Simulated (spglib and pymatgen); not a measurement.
Rb$_{3}$ErV$_{2}$O$_{8}$ in P-3m1

```cif
data_ErO8Rb3V2
_chemical_formula_sum 'Rb3 Er1 V2 O8'
_space_group_name_H-M_alt 'P-3m1'
_space_group_IT_number 164
_space_group_name_Hall '-P 3 2"'
_cell_length_a 6.06881
_cell_length_b 6.06881
_cell_length_c 7.92987
_cell_angle_alpha 90.000
_cell_angle_beta 90.000
_cell_angle_gamma 120.000
loop_
_atom_site_label
_atom_site_type_symbol
_atom_site_symmetry_multiplicity
_atom_site_Wyckoff_symbol
_atom_site_fract_x
_atom_site_fract_y
_atom_site_fract_z
_atom_site_occupancy
Rb1 Rb 2 d 0.66667 0.33333 0.30418 1
Rb2 Rb 1 a 0.00000 0.00000 0.00000 1
Er1 Er 1 b 0.00000 0.00000 0.50000 1
V1 V 2 d 0.33333 0.66667 0.25842 1
O1 O 2 d 0.33333 0.66667 0.04612 1
O2 O 6 i 0.17464 0.34928 0.33378 1
```

Q: What layers does a cut along (001) meet, and what is the surface unit cell?

A: Surface mesh 6.069 Å × 6.069 Å, angle 120.0°, area 31.90 Å². The stacking repeats (up to a lateral shift) every 7.930 Å. Layers (atoms within 0.1 Å grouped), per mesh:

| layer | height (Å) | atoms | formal charge | gap to next (Å) |
|---|---|---|---|---|
| 1 | 0.00 | V | +5 | 0.36 |
| 2 | 0.36 | Rb | +1 | 0.23 |
| 3 | 0.60 | O3 | -6 | 1.32 |
| 4 | 1.92 | Er | +3 | 1.32 |
| 5 | 3.23 | O3 | -6 | 0.23 |
| 6 | 3.47 | Rb | +1 | 0.36 |
| 7 | 3.83 | V | +5 | 1.68 |
| 8 | 5.51 | O | -2 | 0.37 |
| 9 | 5.88 | Rb | +1 | 0.37 |
| 10 | 6.25 | O | -2 | 1.68 |

With formal charges Rb +1, Er +3, V +5, O -2: every repeat unit of whole layers carries a dipole, Tasker type III (polar); the ideal cut needs charge compensation.

Structure: Materials Project mp-1209331, relaxed with DFT. Analysis: spglib and pymatgen, 0.01 Å.
